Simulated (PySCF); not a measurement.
Gas-phase reaction: 3 H3SiOH → c-Si3H6 + 3 H2O

Method: PySCF energies (xtb for GFN2) plus ideal-gas RRHO corrections (1 bar). † marks an energy on the PBE0/def2-TZVP geometry and frequencies; other levels use their own. CCSD(T) freezes the core. 6-31G* has spherical d functions here. All species are closed-shell singlets. B3LYP is the form with VWN-RPA correlation. H3SiOH, c-Si3H6: computed as isolated molecules; such fragments, hydroxides, amides, oligomers or adducts are transient or little studied in the gas. CCSD(T) isn't extrapolated to the basis-set limit; its ΔH°(298 K) is 375.7 kJ in def2-SVP and 391.6 kJ in def2-TZVPP. The harmonic model lacks anharmonicity and excited electronic states, which grow with temperature; levels with a mode under 35 cm⁻¹ are left out. Internal rotation in H3SiOH is treated as a harmonic vibration of one conformer, which makes the entropy rough.

| level | ΔE electronic, kJ | ΔH°(298 K), kJ | ΔS°(298 K), J/K | ΔG°(600 K), kJ |
|---|---|---|---|---|
| B3LYP/6-31G* | 419 | 424 | 102 | 360 |
| CCSD(T)/def2-SVP† | 369 | 376 | 101 | 313 |
| GFN2-xTB | 775 | 777 | 113 | 707 |
| HF/def2-TZVP† | 483 | 489 | 101 | 427 |
| PBE/def2-TZVP† | 332 | 339 | 101 | 276 |
| PBE0/def2-QZVP† | 341 | 348 | 101 | 285 |
| ωB97M-V/def2-TZVP† | 410 | 417 | 101 | 354 |
ΔH° is lowest at PBE/def2-TZVP† and highest at GFN2-xTB. No reference value is set beside these.
